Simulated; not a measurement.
A model phase of YGe is cubic.

Simulated powder pattern, Cu Kα, λ = 1.54184 Å (kinematic, ideal powder, no thermal factors, no anomalous dispersion; the 18 strongest lines at most, above 1 %, up to 2θ = 90°):

```tsv
2θ (°)	I/Imax (%)
26.66	1.6
30.88	100
44.24	74
54.92	26
64.34	12
73.07	32
81.40	24
```

Problem. What lattice and cell parameters give these lines?

Solution. With 1/d² = (h² + k² + l²)/a², the values of sin²θ stand in the ratios 3 : 4 : 8 : 12 : 16 : 20 : 24. Centring F, a = b = c = 5.791 Å, α = β = γ = 90.00°. Lines: 26.66° (111), 30.88° (200), 44.24° (220), 54.92° (222), 64.34° (400), 73.07° (420), 81.40° (422). The structure behind the pattern has space group Fm-3m (No. 225); the lines alone need not fix it.

The structure was relaxed: PBEsol, not spin-polarised, no dispersion term. This is a model phase: the elements were set into a structure type, and it need not exist. By spglib and pymatgen, symprec 0.01 Å.
